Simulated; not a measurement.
Input file for the program: R-CAM-B3LYP/def2-TZVPPD on PH3 (SMILES P). Files ending in .json are basis or fitting sets from the Basis Set Exchange.

Input for the program:
```yaml
crystal:
  periodic: [false, false, false]
  atoms:
    - {symbol: P, position_ang: [-0.48406580, -0.46316759, 0.00167095]}
    - {symbol: H, position_ang: [0.54724184, -1.35074900, 0.39516458]}
    - {symbol: H, position_ang: [-0.61490436, -1.03029662, -1.29180492]}
    - {symbol: H, position_ang: [0.41494728, 0.54533969, -0.42539514]}
basis:
  gaussian:
    orbitals: def2-TZVPPD.json
hamiltonian:
  xc: {name: CAM-B3LYP}
scf: {lower_state_search: off}
```

The head of its log:

```
WARN dft: RAYON_NUM_THREADS=1 ignored (pool sized by the plan → 1); use --threads N
Functional definition: CAM-B3LYP
these checks for a lower state are left out or cut short: stability, starts, cluster_reference, orbital_swaps, neighbouring_geometries, increment
integrals: 0.02 GiB planned
502 factors; their error is unknown
integrals: 0.05 GiB planned
148 factors; integrals over basis functions are off by at most 2.2e-5 eV
mean field: 0.25 GiB planned
mean field evaluation 1: about -9337.5318 eV, gradient 8.5e0 eV
mean field evaluation 2: about -9337.7232 eV, gradient 5.5e0 eV
```

**Question.** What total energy does the run end on?

**Answer.** -343.1574 hartree.
